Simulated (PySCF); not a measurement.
Calculation: ωB97X-D3(BJ)/def2-TZVP // PBE0-D3(BJ)/def2-SVP (PySCF 2.14.0). Gas-phase values, no solvent. One relaxed conformer stands for a flexible species; it need not be the lowest. Excitations are Tamm–Dancoff values on a coarser integration grid. The basis has no diffuse functions, so Rydberg states are missing or too high.

Reference species (SMILES): `C[O][Ge]([Br])([O]C)[O]C` (neutral, multiplicity 1).

The S1 excitation (TDA) is 6.97 eV. The S1 oscillator strength comes out as 0.012 and the HOMO–LUMO gap comes out as 12.50 eV.

Changed species: `[Br][Ge]([Br])([Br])[Br]` (0 of 4 Br replaced by OCH3; the reference has 3 of 4 Br replaced by OCH3).

Task: What does the change do to the S1 excitation (TDA), S1 oscillator strength and HOMO–LUMO gap?

Result: the S1 excitation (TDA) drops by 1.63 eV, to 5.34 eV; the S1 oscillator strength falls by 0.012, to 0.000; the HOMO–LUMO gap decreases by 2.17 eV, to 10.33 eV.
